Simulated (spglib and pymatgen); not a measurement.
Simulated powder pattern, Co Kα, λ = 1.79026 Å (kinematic, ideal powder, no thermal factors, no anomalous dispersion; the 14 strongest lines at most, above 1 %, up to 2θ = 90°):

```
2θ (°)  I/Imax (%)
------  ----------
29.39           19
42.05          100
52.14          5.8
60.99           17
69.13          8.0
76.85           36
```

Q: To which candidate does the pattern belong?
A) HoZn3, Pnma (No. 62), a = 6.6029 Å, b = 4.3101 Å, c = 9.9737 Å, α = β = γ = 90.00°
B) ZnSe, F-43m (No. 216), a = b = c = 5.6649 Å, α = β = γ = 90.00°
C) ZnS, P3m1 (No. 156), a = b = 3.8051 Å, c = 24.9159 Å, α = β = 90.00°, γ = 120.00°
D) HoZn, Pm-3m (No. 221), a = b = c = 3.5281 Å, α = β = γ = 90.00°

A: D, HoZn, Pm-3m (No. 221), a = b = c = 3.5281 Å, α = β = γ = 90.00°

Other candidates: HoZn3, DFT-relaxed, Materials Project mp-30736; ZnSe, DFT-relaxed, Materials Project mp-1190; ZnS, DFT-relaxed, Materials Project mp-556395.

The structure is the DFT-relaxed one (GGA, GGA+U or r2SCAN) of Materials Project entry mp-2249. (spglib and pymatgen; tolerance 0.01 Å.)
